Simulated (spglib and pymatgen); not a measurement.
An unreduced description of a crystal follows.

```cif
data_Ho4Mg2Pd4
_chemical_formula_sum 'Ho4 Mg2 Pd4'
_space_group_name_H-M_alt 'P 1'
_space_group_IT_number 1
_cell_length_a 8.51475
_cell_length_b 10.75334
_cell_length_c 7.60376
_cell_angle_alpha 45.000
_cell_angle_beta 90.000
_cell_angle_gamma 50.843
loop_
_space_group_symop_operation_xyz
  'x, y, z'
loop_
_atom_site_label
_atom_site_type_symbol
_atom_site_fract_x
_atom_site_fract_y
_atom_site_fract_z
_atom_site_occupancy
Ho1 Ho 0.53394 0.19009 0.25932 1
Ho2 Ho 0.53394 0.69009 0.91740 1
Ho3 Ho 0.53394 0.53201 0.57548 1
Ho4 Ho 0.53394 0.03201 0.91740 1
Mg1 Mg 0.03394 0.36105 0.91740 1
Mg2 Mg 0.03394 0.86105 0.91740 1
Pd1 Pd 0.03394 0.99177 0.41740 1
Pd2 Pd 0.03394 0.23033 0.67884 1
Pd3 Pd 0.03394 0.49177 0.15596 1
Pd4 Pd 0.03394 0.73033 0.41740 1
```

Q: Reduce this cell to its standard setting and name the space group.

A: Tetragonal, point group 4/mmm, Pearson symbol tP10; the primitive cell holds 10 atoms. Sites, in one of the equivalent choices of origin:

Space group P4/mbm (No. 127); a = b = 7.604 Å, c = 3.832 Å, α = β = γ = 90.00°

```json
[
 {"atom": "Ho", "site": "4h", "symmetry": "m.2m", "x": "0.3290", "y": "0.1710", "z": "0.5000"},
 {"atom": "Mg", "site": "2a", "symmetry": "4/m..", "x": "0.0000", "y": "0.0000", "z": "0.0000"},
 {"atom": "Pd", "site": "4g", "symmetry": "m.2m", "x": "0.1307", "y": "0.3693", "z": "0.0000"}
]
```

Coordinates from mp-1206892 of the Materials Project (computed, not measured). (spglib and pymatgen; tolerance 0.01 Å.)
